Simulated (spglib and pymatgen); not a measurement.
```cif
data_H16Cu4F32Fe8O8
_chemical_formula_sum 'Fe8 Cu4 H16 O8 F32'
_space_group_name_H-M_alt 'C2/c'
_space_group_IT_number 15
_space_group_name_Hall '-C 2yc'
_cell_length_a 7.63599
_cell_length_b 7.64168
_cell_length_c 13.19836
_cell_angle_alpha 90.000
_cell_angle_beta 90.618
_cell_angle_gamma 90.000
loop_
_atom_site_label
_atom_site_type_symbol
_atom_site_symmetry_multiplicity
_atom_site_Wyckoff_symbol
_atom_site_fract_x
_atom_site_fract_y
_atom_site_fract_z
_atom_site_occupancy
Fe1 Fe 8 f 0.25020 0.45580 0.24720 1
Cu1 Cu 4 d 0.25000 0.25000 0.50000 1
H1 H 8 f 0.08060 0.32900 0.03800 1
H2 H 8 f 0.42360 0.33310 0.04080 1
O1 O 8 f 0.49530 0.24990 0.00180 1
F1 F 8 f 0.19560 0.20300 0.23190 1
F2 F 8 f 0.25340 0.07720 0.60620 1
F3 F 8 f 0.25300 0.46730 0.10080 1
F4 F 4 e 0.00000 0.10140 0.75000 1
F5 F 4 e 0.00000 0.50840 0.25000 1
```

List the strongest reflections for Cu Kα1 radiation (λ = 1.54056 Å).

Simulated powder pattern, Cu Kα1, λ = 1.54056 Å (kinematic, ideal powder, no thermal factors, no anomalous dispersion; the 30 strongest lines at most, above 1 %, up to 2θ = 90°):

```tsv
2θ (°)	I/Imax (%)	hkl
13.41	34	(002)
17.68	35	(-1 1 1)
17.78	36	(111)
23.28	100	(200)
24.23	30	(021)
26.00	17	(-1 1 3)
26.20	17	(113)
26.94	97	(022)
27.00	77	(004)
33.14	9.1	(220)
36.00	7.4	(222)
37.77	18	(-3 1 1)
37.80	8.0	(-1 3 1)
41.00	8.6	(006)
42.72	9.5	(133)
42.87	11	(313)
47.56	9.0	(040)
47.60	31	(400)
47.67	32	(026)
48.08	18	(041)
53.92	8.3	(226)
54.05	9.7	(-2 4 1)
54.12	9.6	(241)
55.29	7.9	(-4 0 4)
55.40	12	(-4 2 2)
55.54	8.3	(044)
55.67	16	(008)
55.68	15	(422)
69.28	8.9	(-4 2 6)
70.02	11	(426)
```

Structure: Materials Project mp-644277, relaxed with DFT. Worked out with spglib and pymatgen to 0.01 Å.
